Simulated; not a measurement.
Consider the formation energy of AlP (Imm2) from the elements. Reaction: P (black phosphorus) + Al (fcc) → AlP (Imm2). Negative: the products are lower in energy. The value is per atom of the solid.

AlP (Imm2), 4 atoms in the cell, strained: lattice held at the given values, k-point mesh 5×8×8 on the run's own vectors.
```
CELL_PARAMETERS angstrom
      5.56100     0.00000     0.00000
      0.00000     3.93222     0.00000
      0.00000     0.00000     3.79624
ATOMIC_POSITIONS crystal
  Al 0.00252 0.00000 0.00000
  P  0.24748 0.50000 0.00000
  Al 0.50252 0.50000 0.50000
  P  0.74748 0.00000 0.50000
```

P (black phosphorus, Cmce), 4 atoms in the cell, k-point mesh 10×8×10 on the run's own vectors. Conventional cell: a = 3.3232 Å, b = 10.1915 Å, c = 4.1583 Å, α = β = γ = 90.00°.

Al (fcc, Fm-3m), 1 atom in the cell, k-point mesh 26×26×26 on the run's own vectors. Conventional cell: a = 3.9830 Å, b = 3.9830 Å, c = 3.9830 Å, α = 90.00°, β = 90.00°, γ = 90.00°.

All numbers come from an electronic-structure code, plane waves with PAW, its PAW set soft_1, cutoff 420 eV. The structures are at rest with PBE+D3(BJ), within the held lattices; other levels are single points on them. HSE06 runs on coarser k-point meshes, mended by the PBE difference between the two meshes. Some cells are metallic or hold partly filled levels, where a hybrid on a coarse mesh is less sure. Neutral cells; Fermi-Dirac smearing of at most 0.10 eV in the solids, energies taken to zero width. The lattices are those relaxed with PBE+D3(BJ) or held as stated, so at other levels the solids can be strained, which adds to the spread. A dispersion term (D3(BJ), or D4 for r2SCAN) was computed beside these levels and is taken off wherever the name lacks it. Space groups of crystals are read within 0.01 Å. No zero-point or thermal terms.

Question: What value does PBE give?

Answer: -0.65 eV/atom, for P (black phosphorus) + Al (fcc) → AlP (Imm2).

Question: List the value at the remaining levels and say how far they part.

Answer: 
```tsv
Functional	value (eV/atom)	less PBE
HSE06	-0.75	-0.10
```

The levels shown span 0.10 eV/atom, from HSE06 (-0.75) to PBE (-0.65).
